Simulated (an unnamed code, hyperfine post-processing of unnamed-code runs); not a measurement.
# RbGdSe2: paramagnetic NMR shifts

How far does Gd shift the 77Se and 87Rb resonances of RbGdSe2 at 320 K?

Program: the unnamed code. Level of theory: DFT, PBEsol+U, plane-wave PAW, default files (PAW set soft_2), collinear spin, scalar-relativistic. Results are calculated unless marked as measured.

### 1. The structure

Symmetry: R-3m, No. 166, trigonal system. Conventional cell: a = 4.247 Å, b = 4.247 Å, c = 23.689 Å, α = 90.00°, β = 90.00°, γ = 120.00°. Nearest to Gd lie 6 Se at 2.90 Å. Rb has 6 Se at 3.43 Å nearest. Se has 3 Gd at 2.90 Å and 3 Rb at 3.43 Å nearest. Farther neighbours and most contacts between anions are not listed.

The cell is an entry of the Crystallography Open Database; it need not be the form that is stable at ambient conditions. The run's cell holds 8 atoms, a multiple of the primitive cell, so that one ion can be reversed against another. The atoms were relaxed beforehand at this level of theory at fixed cell, with all moments parallel.

### 2. The ferromagnetic state

With all Gd moments parallel, the spin density at each nucleus is that of the fully magnetised paramagnet. A Hubbard U holds the open shell closer to the ion than the plain functional does, which changes how much spin reaches the ligands.

The input, input.yaml:

```yaml
crystal:
  lattice:
    - [-2.12365, 3.6782697, 0.0]
    - [-8.4946, 0.0, 0.0]
    - [-2.12365, 1.2260899, 7.89633333]
  atoms:
    - { symbol: Gd, position: [0.5, 0.25, 0.5], spin: 7.0 }
    - { symbol: Gd, position: [0.5, 0.75, 0.5], spin: 7.0 }
    - { symbol: Rb, position: [0.0, 0.0, 0.0] }
    - { symbol: Rb, position: [0.0, 0.5, 0.0] }
    - { symbol: Se, position: [0.2324193085, 0.1161645335, 0.3028323162] }
    - { symbol: Se, position: [0.2324193085, 0.6161645335, 0.3028323162] }
    - { symbol: Se, position: [0.7675806915, 0.3838354665, 0.6971676838] }
    - { symbol: Se, position: [0.7675806915, 0.8838354665, 0.6971676838] }
magnetization:
  spin_polarized: true
kpoints:
  mp_grid: { grid: [6, 6, 6] }
scf:
  lower_state_search: "off"
  occupations: { method: fermi_dirac, width: 0.02 }
hamiltonian:
  xc: pbesol
  hubbard: [{ species: Gd, l: f, u_eff: 4 }]
output:
  efg:
    contact_densities: true
    quadrupole_moments_barn: { Gd: 1.27, Rb: 0.1335 }
  forces: false
  write_density: true
  write_potential: true
  elf: true
  volumetric_format: npy
```

The run is started by

```console
$ dft run input.yaml --threads 4 --pin off --max-ram 8192MiB --backend cpu --events-out ev --progress --plain --runs-dir out
```

Numbers of over 12 decimals in the logs are rounded to 6 here.

Log:

```text
[a pick of lines, long numbers rounded; other set-up, energy and force rows are left out]
Functional definition: PBEsol
Crystal: 8 atoms, lattice volume = 246.724 Å³
Basis set: ecut = 420 eV, 4811 PW (Γ)
Symmetry: 8 space group operations
Magnetic group: BNS 12.58 (UNI 65), of the structure as read, at distance tolerance 6.3e-5 Å
k-points: 68 of 216
Functional: x = pbesol(κ = 0.804, μ = 0.123457), c = pbesol(β = 0.046)
SCF iter   1: F=—  HF=-46599.319454 eV  |F-HF|=—  |Δ(HF+E_count)|=         —  Δρ=1.42e-1 (↑1.42e-1 ↓7.46e-2)  dr2=1.24e2  dr2_m=1.07e1  M=10.606 μB ∫|m|=10.842 μB  β_m=0.30  ethr=3.10e-3  ⟨swp⟩=6.2  Hψ=38943  notcnv=0  defer=94
preconditioner: auto → Kerker (q_TF=auto, 2.413 Å⁻¹)  [metal: Δε(μ)=0.004 eV  Ē_g=9.014 eV  σ=0.020 eV  W_gap=0.05  n_scr=58 (ndim 8)  ℏωp=18.0 eV  f_vac=0.018  D(μ)=66.46/eV (n_scr^D=1418)]
SCF iter   2: F=—  HF=-46604.538154 eV  |F-HF|=—  |Δ(HF+E_count)|=    5.22e0  Δρ=1.53e-1 (↑7.52e-2 ↓1.53e-1)  dr2=1.33e1  dr2_m=2.87e1  M=14.000 μB ∫|m|=14.724 μB  β_m=1.00  ethr=3.10e-3  ⟨swp⟩=6.5  Hψ=25555  notcnv=0  defer=1263
preconditioner: auto → Resta (q_TF=auto, 2.413 Å⁻¹)  ε∞=3.9  [insulator: Δε(μ)=0.746 eV  Ē_g=11.163 eV  σ=0.020 eV  W_gap=1.00  n_scr=58 (ndim 8)  ℏωp=18.9 eV  f_vac=0.020  D(μ)=0.00/eV (n_scr^D=0)  ε∞_Penn≈3.9]
SCF iter   3: F=—  HF=-46592.828784 eV  |F-HF|=—  |Δ(HF+E_count)|=    1.17e1  Δρ=3.68e-2 (↑1.21e-2 ↓3.68e-2)  dr2=3.74e0  dr2_m=5.63e-1  M=14.000 μB ∫|m|=14.633 μB  β_m=1.00  ethr=3.10e-3  ⟨swp⟩=4.2  Hψ=26766  notcnv=0  defer=1193
SCF iter   4: F=—  HF=-46595.439049 eV  |F-HF|=—  |Δ(HF+E_count)|=    2.61e0  Δρ=7.23e-3 (↑7.23e-3 ↓6.18e-3)  dr2=2.58e-1  dr2_m=2.78e-2  M=14.000 μB ∫|m|=14.317 μB  β_m=0.30  ethr=3.10e-3  ⟨swp⟩=3.9  Hψ=25913  notcnv=0  defer=1316
SCF iter   5: F=—  HF=-46598.103033 eV  |F-HF|=—  |Δ(HF+E_count)|=    2.66e0  Δρ=5.49e-3 (↑4.83e-3 ↓5.49e-3)  dr2=7.02e-2  dr2_m=4.95e-2  M=14.000 μB ∫|m|=14.406 μB  β_m=1.00  ethr=2.19e-4  ⟨swp⟩=3.8  Hψ=21692  notcnv=0  defer=1382
SCF iter   6: F=—  HF=-46599.114104 eV  |F-HF|=—  |Δ(HF+E_count)|=    1.01e0  Δρ=3.77e-3 (↑3.77e-3 ↓2.39e-3)  dr2=1.11e-1  dr2_m=1.50e-3  M=14.000 μB ∫|m|=14.392 μB  β_m=1.00  ethr=5.95e-5  ⟨swp⟩=4.6  Hψ=23139  notcnv=0  defer=1303
SCF iter   7: F=—  HF=-46599.736273 eV  |F-HF|=—  |Δ(HF+E_count)|=   6.22e-1  Δρ=9.62e-4 (↑9.62e-4 ↓8.05e-4)  dr2=6.98e-3  dr2_m=7.90e-5  M=14.000 μB ∫|m|=14.382 μB  β_m=0.30  ethr=5.95e-5  ⟨swp⟩=3.6  Hψ=19093  notcnv=0  defer=1297
SCF iter   8: F=—  HF=-46600.048217 eV  |F-HF|=—  |Δ(HF+E_count)|=   3.12e-1  Δρ=4.52e-4 (↑4.16e-4 ↓4.52e-4)  dr2=8.62e-4  dr2_m=1.16e-4  M=14.000 μB ∫|m|=14.374 μB  β_m=0.65  ethr=5.91e-6  ⟨swp⟩=2.7  Hψ=17677  notcnv=0  defer=1293
SCF iter   9: F=—  HF=-46600.379294 eV  |F-HF|=—  |Δ(HF+E_count)|=   3.31e-1  Δρ=1.62e-3 (↑1.62e-3 ↓5.54e-4)  dr2=1.30e-2  dr2_m=7.85e-4  M=14.000 μB ∫|m|=14.367 μB  β_m=0.53  ethr=7.31e-7  ⟨swp⟩=4.2  Hψ=26199  notcnv=0  defer=1291
SCF iter  10: F=—  HF=-46600.370205 eV  |F-HF|=—  |Δ(HF+E_count)|=   9.09e-3  Δρ=2.65e-4 (↑2.65e-4 ↓1.80e-4)  dr2=9.40e-5  dr2_m=1.02e-4  M=14.000 μB ∫|m|=14.365 μB  β_m=0.74  ethr=7.31e-7  ⟨swp⟩=3.7  Hψ=22841  notcnv=0  defer=1288
SCF iter  11: F=—  HF=-46600.370177 eV  |F-HF|=—  |Δ(HF+E_count)|=   2.75e-5  Δρ=7.48e-5 (↑7.48e-5 ↓6.92e-5)  dr2=1.27e-5  dr2_m=9.74e-6  M=14.000 μB ∫|m|=14.365 μB  β_m=0.87  ethr=7.97e-8  ⟨swp⟩=2.2  Hψ=16699  notcnv=0  defer=1288
SCF iter  12: F=—  HF=-46600.370195 eV  |F-HF|=—  |Δ(HF+E_count)|=   1.75e-5  Δρ=1.05e-5 (↑9.49e-6 ↓1.05e-5)  dr2=1.49e-6  dr2_m=2.26e-8  M=14.000 μB ∫|m|=14.365 μB  β_m=0.81  ethr=1.08e-8  ⟨swp⟩=2.0  Hψ=17640  notcnv=0  defer=1288
SCF iter  13: F=—  HF=-46600.370195 eV  |F-HF|=—  |Δ(HF+E_count)|=   6.96e-7  Δρ=5.69e-6 (↑5.26e-6 ↓5.69e-6)  dr2=6.74e-7  dr2_m=1.26e-9  M=14.000 μB ∫|m|=14.365 μB  β_m=0.86  ethr=1.26e-9  ⟨swp⟩=2.0  Hψ=17635  notcnv=0  defer=1288
SCF iter  14: F=—  HF=-46600.370196 eV  |F-HF|=—  |Δ(HF+E_count)|=   7.35e-7  Δρ=3.13e-6 (↑3.13e-6 ↓2.72e-6)  dr2=2.01e-7  dr2_m=1.83e-9  M=14.000 μB ∫|m|=14.365 μB  β_m=0.91  ethr=5.71e-10  ⟨swp⟩=2.5  Hψ=15191  notcnv=0  defer=1288
SCF iter  15: F=-46600.370196 eV  HF=-46600.370196 eV  |F-HF|=5.73e-9  |Δ(HF+E_count)|=   2.06e-7  Δρ=7.23e-7 (↑7.23e-7 ↓7.16e-7)  dr2=8.25e-9  dr2_m=9.95e-12  M=14.000 μB ∫|m|=14.365 μB  ethr=8.47e-11  ⟨swp⟩=12.3  Hψ=47172  notcnv=0
SCF 1 converged in 15 iterations: F = -46600.370196 eV  dr2 = 8.25e-9
SCF converged after 15 iterations
Magnetization: 14.0000 μB (66.0000 up, 52.0000 down)
Absolute magnetization: 14.3575 μB (∫|ρ↑−ρ↓|, with the PAW one-centre terms)
Per-site moments (μB) at R_I (Å): [(6.990628, 1.198101), (6.990628, 1.198101), (-0.00212202, 1.412822), (-0.00212202, 1.412822), (-0.034233, 1.198101), (-0.034233, 1.198101), (-0.034233, 1.198101), (-0.034233, 1.198101)]
Free energy (F): -46600.370196 eV
Fermi energy:    8.011439 eV
--- PAW observables at the nuclei: V_zz in 10²¹ V/m², potentials from the cell's mean, atoms counted from 1 ---
  atom   1  Gd V_zz =    +3.241764   η = 0.0064   by run symmetry: allowed   C_q = +99.5496 MHz
            electrostatic potential = -11771.113339 V   contact ρ = 3977468.690795 e/Å³   contact ρ_s (e/Å³): all electrons +6.214337, valence +77.566924
  atom   2  Gd V_zz =    +3.241764   η = 0.0064   by run symmetry: allowed   C_q = +99.5496 MHz
            electrostatic potential = -11771.113339 V   contact ρ = 3977468.690795 e/Å³   contact ρ_s (e/Å³): all electrons +6.214337, valence +77.566924
  atom   3  Rb V_zz =    -4.668803   η = 0.0011   by run symmetry: allowed   C_q = -15.0710 MHz
            electrostatic potential = -5307.364124 V   contact ρ = 361344.476846 e/Å³   contact ρ_s (e/Å³): all electrons -0.086037, valence -0.085936
  atom   4  Rb V_zz =    -4.668803   η = 0.0011   by run symmetry: allowed   C_q = -15.0710 MHz
            electrostatic potential = -5307.364124 V   contact ρ = 361344.476846 e/Å³   contact ρ_s (e/Å³): all electrons -0.086037, valence -0.085936
  atom   5  Se V_zz =    +0.053749   η = 0.5527   by run symmetry: allowed
            electrostatic potential = -4710.718139 V   contact ρ = 262388.307862 e/Å³   contact ρ_s (e/Å³): all electrons -0.285573, valence -0.236871
  atom   6  Se V_zz =    +0.053749   η = 0.5527   by run symmetry: allowed
            electrostatic potential = -4710.718139 V   contact ρ = 262388.307862 e/Å³   contact ρ_s (e/Å³): all electrons -0.285573, valence -0.236871
  atom   7  Se V_zz =    +0.053749   η = 0.5527   by run symmetry: allowed
            electrostatic potential = -4710.718139 V   contact ρ = 262388.307862 e/Å³   contact ρ_s (e/Å³): all electrons -0.285573, valence -0.236871
  atom   8  Se V_zz =    +0.053749   η = 0.5527   by run symmetry: allowed
            electrostatic potential = -4710.718139 V   contact ρ = 262388.307862 e/Å³   contact ρ_s (e/Å³): all electrons -0.285573, valence -0.236871
--- Band table (eV; the first three rows and the last of 136) ---
  k-point 0 ↑: bands = ["-38.8136", "-38.8122", "-38.8122", "-38.8122", "-38.8121", "-38.8121", "-38.8121", "-38.8120", "-38.8080", "-38.8080", "-38.8079", "-38.8079", "-38.8068", "-38.8067", "-38.8067", "-38.8067", "-38.8066", "-38.8066", "-38.8066", "-38.8065", "-37.3977", "-37.3912", "-18.9272", "-18.8979", "-14.8465", "-14.8133", "-14.7728", "-14.7237", "-14.6930", "-14.6928", "-4.6082", "-4.3540", "-4.2870", "-3 [...]
  k-point 1 ↑: bands = ["-38.8136", "-38.8122", "-38.8122", "-38.8122", "-38.8121", "-38.8121", "-38.8121", "-38.8120", "-38.8080", "-38.8080", "-38.8079", "-38.8079", "-38.8068", "-38.8067", "-38.8067", "-38.8067", "-38.8066", "-38.8066", "-38.8066", "-38.8065", "-37.3977", "-37.3912", "-18.9272", "-18.8979", "-14.8465", "-14.8132", "-14.7728", "-14.7237", "-14.6930", "-14.6928", "-4.6758", "-4.3305", "-4.1916", "-3 [...]
  k-point 2 ↑: bands = ["-38.8136", "-38.8122", "-38.8122", "-38.8122", "-38.8121", "-38.8121", "-38.8121", "-38.8120", "-38.8080", "-38.8080", "-38.8079", "-38.8079", "-38.8068", "-38.8067", "-38.8067", "-38.8067", "-38.8066", "-38.8066", "-38.8066", "-38.8065", "-37.3977", "-37.3912", "-18.9272", "-18.8979", "-14.8465", "-14.8131", "-14.7728", "-14.7237", "-14.6930", "-14.6928", "-4.7633", "-4.2638", "-4.0502", "-4 [...]
  k-point 67 ↓: bands = ["-38.8184", "-38.8184", "-38.8180", "-38.8180", "-38.8180", "-38.8180", "-38.8179", "-38.8179", "-38.8135", "-38.8135", "-38.8135", "-38.8135", "-38.8129", "-38.8129", "-38.8129", "-38.8129", "-38.8128", "-38.8128", "-38.8128", "-38.8128", "-34.3211", "-34.3211", "-18.8993", "-18.8993", "-12.6307", "-12.6306", "-12.5580", "-12.5580", "-12.5349", "-12.5348", "-4.1826", "-4.1581", "-4.1139", "- [...]
Occupation matrices written to <dir>
```

The job ended after 71 s (4 threads of Arm Neoverse V1, shared host; peak memory 2.4 GiB).

The cell holds 14.00 μB on 2 Gd, so S = 3.50. The contact field is B = (2μ₀/3) μB ρ_s, 7.769 T for 1 e/Å³, and A_iso = γB/(2πS) sums over all ions. The valence part leaves out the polarisation of the shells that the files keep in the core (H has none; for Li and Na most or all inner electrons count as valence):

```tsv
site	atom	atoms in cell	links to Gd	field (T)	valence part (T)	A_iso (MHz)
Se	5	4	bonded to 3 Gd at 2.90 Å	-2.22	-1.84	-5.17
Rb	3	2	12 Gd through links of 94° (12) and 168° (6)	-0.668	-0.668	-2.67
```

Spin density in the bc plane at fractional x = 0.000, with atoms of Rb within 0.2 Å of it.

Values in units of 1e-3 e/Å³, 12 rows by 16 columns, each cell a mean:
```
-0.6 -0.3  0.0 -0.1 -0.1  0.0 -0.1 -0.4 -0.6 -0.3  0.0 -0.1 -0.1  0.0 -0.1 -0.4
-0.2 -0.2 -0.3 -0.5 -0.6 -0.6 -0.4 -0.2 -0.2 -0.2 -0.3 -0.5 -0.6 -0.6 -0.4 -0.2
-0.4 -0.3 -0.8 -1.8 -2.6 -2.6 -2.0 -1.0 -0.4 -0.3 -0.8 -1.8 -2.6 -2.6 -2.0 -1.0
-0.4 -0.1 -0.5 -2.2 -4.5 -5.1 -4.1 -1.8 -0.4 -0.1 -0.6 -2.2 -4.5 -5.1 -4.1 -1.8
 0.5  0.9  0.7  0.0 -1.7 -2.7 -2.3 -0.6  0.5  0.9  0.7  0.0 -1.6 -2.8 -2.3 -0.6
 1.7  1.7  1.7  1.7  1.4  1.1  1.1  1.4  1.7  1.7  1.7  1.7  1.4  1.1  1.1  1.4
 1.2  0.6  0.2  0.6  1.2  1.5  1.5  1.5  1.2  0.6  0.2  0.6  1.2  1.5  1.5  1.5
-0.5 -2.6 -3.9 -3.5 -1.5  0.1  0.5  0.4 -0.5 -2.6 -4.0 -3.5 -1.5  0.1  0.5  0.4
-1.1 -2.9 -4.5 -4.6 -3.2 -1.2 -0.3 -0.3 -1.0 -2.9 -4.5 -4.6 -3.2 -1.2 -0.3 -0.3
-0.5 -1.1 -1.7 -1.9 -1.6 -0.9 -0.4 -0.2 -0.5 -1.1 -1.7 -1.9 -1.6 -0.9 -0.4 -0.2
-0.2 -0.2 -0.3 -0.4 -0.4 -0.2 -0.2 -0.2 -0.2 -0.2 -0.3 -0.4 -0.4 -0.2 -0.2 -0.2
-0.5 -0.2  0.0  0.0  0.0  0.0 -0.1 -0.5 -0.5 -0.2  0.0  0.0  0.0  0.0 -0.1 -0.5
```
Columns run along b (8.5 Å), rows up along c (8.3 Å). Atoms in or near the plane, at fractional coordinates: Rb at (0.00, 0.00), Rb at (0.50, 0.00).

### 3. Spin flips

Above the ordering point the moments are not free: their couplings set the Weiss constant, which scales every shift. Reversing one ion measures these couplings, and shows at once how much of each shift that ion sends.

Changes to input.yaml since step 2:

```diff
@@ -6,3 +6,3 @@
   atoms:
-    - { symbol: Gd, position: [0.5, 0.25, 0.5], spin: 7.0 }
+    - { symbol: Gd, position: [0.5, 0.25, 0.5], spin: -7.0 }
     - { symbol: Gd, position: [0.5, 0.75, 0.5], spin: 7.0 }
@@ -29,5 +29 @@
   forces: false
-  write_density: true
-  write_potential: true
-  elf: true
-  volumetric_format: npy
```

Log:

```text
[a pick of lines, long numbers rounded; other set-up, energy and force rows are left out]
[...]
atom   1  Gd V_zz =    +3.263306   η = 0.0023   by run symmetry: allowed   C_q = +100.2111 MHz
[...]
atom   2  Gd V_zz =    +3.263306   η = 0.0023   by run symmetry: allowed   C_q = +100.2111 MHz
[...]
atom   3  Rb V_zz =    -4.665618   η = 0.0005   by run symmetry: allowed   C_q = -15.0607 MHz
[...]
atom   4  Rb V_zz =    -4.665618   η = 0.0005   by run symmetry: allowed   C_q = -15.0607 MHz
[...]
atom   5  Se V_zz =    +0.056993   η = 0.2719   by run symmetry: allowed
[...]
atom   6  Se V_zz =    +0.056993   η = 0.2719   by run symmetry: allowed
[...]
atom   7  Se V_zz =    +0.056993   η = 0.2719   by run symmetry: allowed
[...]
atom   8  Se V_zz =    +0.056993   η = 0.2719   by run symmetry: allowed
[...]
Occupation matrices written to <dir>
```

It took 38 s on 4 threads; peak memory 2.3 GiB; 2.4 min of CPU time.

The parallel state has -46600.3702 eV at zero smearing. Each flip reverses one ion with all its periodic images. It gives an energy and, by half the change of the contact field, the share of that set of ions in each shift at 320 K (ppm; atoms of one site can get unlike shares):

```tsv
atom reversed	energy (eV)	change (meV)	Se	Rb
Gd1	-46600.3723	-2.1	-9240 / -4730	-2100
```

In mean-field theory Θ = ΔE (S + 1) / (6 S k_B): Θ = -5 K. Couplings between an ion and its own images are missing, and in this cell images lie no farther than 1.2 times the shortest distance between magnetic ions, so couplings that may matter are lost and this Θ is not relied on. Θ = 0 is used for the shifts.

### 4. Cost against result

Spin transfer to the ligands hangs on how far the functional delocalises the open shell, so other levels show how much the fields depend on it.

Contact fields (T) with all moments parallel; times on 4 threads of Arm Neoverse V1, shared host. HSE06 ran on a 4×4×4 mesh, against 6×6×6 for the first row. Each level takes the cutoff that its files ask for.

```tsv
level	moment (μB)	time	Se	Rb
PBEsol +U Gd 4 eV	14.00	71 s	-2.22	-0.668
PBEsol, all-electron datasets	14.00	96 s	-1.68	-0.127
PBEsol	14.00	79 s	-1.70	-0.134
HSE06	14.00	6.2 min	-2.67	-0.636
```

### 5. Scaling to the paramagnet

The shift is δ = B · g μB (S + 1) / (3 k_B (T − Θ)) with g = 2; at 320 K and Θ = 0 K one tesla gives 6297 ppm. The anisotropy is a sum over point dipoles on the Gd ions, scaled alike; on atoms bound to Gd, spin in their own p shell adds an anisotropy that this leaves out.

```tsv
site	nucleus	δ_iso (ppm)	reduced anisotropy (ppm)	asymmetry
Se	77Se	-14000	-1240	0.00
Rb	87Rb	-4210	2580	0.00
```

The reduced anisotropy is δ_zz − δ_iso, with zz the principal value farthest from δ_iso. The flips give a small Θ, as is common among 4f⁷ ions.

87Rb MAS at 7.05 T (98.6 MHz), 60 kHz, 320 K; contact and dipolar shift alone, no orbital or quadrupolar part; lines under 1.5 % of the strongest are left out. NMR lines, with heights relative to the strongest:

```tsv
position (ppm)	label	intensity
-6644.3	Rb -4	1.6
-6035.6	Rb -3	8.8
-5426.9	Rb -2	55
-4818.2	Rb -1	100
-4209.5	Rb centre	46
-3600.7	Rb +1	16
-2992.0	Rb +2	49
-2383.3	Rb +3	22
-1774.6	Rb +4	11
-1165.9	Rb +5	2.9
```

### 6. Summary of results

| Item | Value |
| --- | --- |
| spin of Gd | 3.50 |
| Weiss constant, mean field (rough, not used) | -5 K |
| 77Se contact shift at 320 K, Θ = 0 K | -14000 ppm |
| 87Rb contact shift at 320 K, Θ = 0 K | -4210 ppm |

**Reading.** At 320 K the Gd moments shift 77Se on Se by -14000 ppm and 87Rb on Rb by -4210 ppm, scaled with a pure Curie law. No measured Weiss constant is at hand, and the one from single flips is too rough to scale with, so the shifts are given for a pure Curie law; each 30 K of Θ would move them by about 9 %. Over the levels shown that keep the moment, the field at Se runs from -2.67 T (HSE06) to -1.68 T (PBEsol, ae). 2 further runs of this session (trial settings, or flips that did not finish) are not shown. All this holds only well above the ordering temperature and the strongest exchange, neither of which is computed. The orbital (chemical) shift and the pseudocontact shift from g anisotropy are not included. The contact density that the log prints at Gd itself is not to be used: it has the opposite sign to measured fields of 4f⁷ ions. Fields at its neighbours can be tens of per cent off. For anions bound to the magnetic ion the point-dipole anisotropy lacks the spin in their own p orbitals, and their lines are broad and relax fast. The dipole sum is for a spherical crystallite; bulk susceptibility, which broadens real lines, and quadrupolar couplings are left out.

[Logs are printed without paths, hosts, clocks, repeated set-up lines and the standing remarks that a program may print on its own settings, such as how far it seeks lower states.]

[Hosts, paths, dates, database ids (printed as entryN), source tags and the programs' standing remarks are cut or masked in the printed files.]
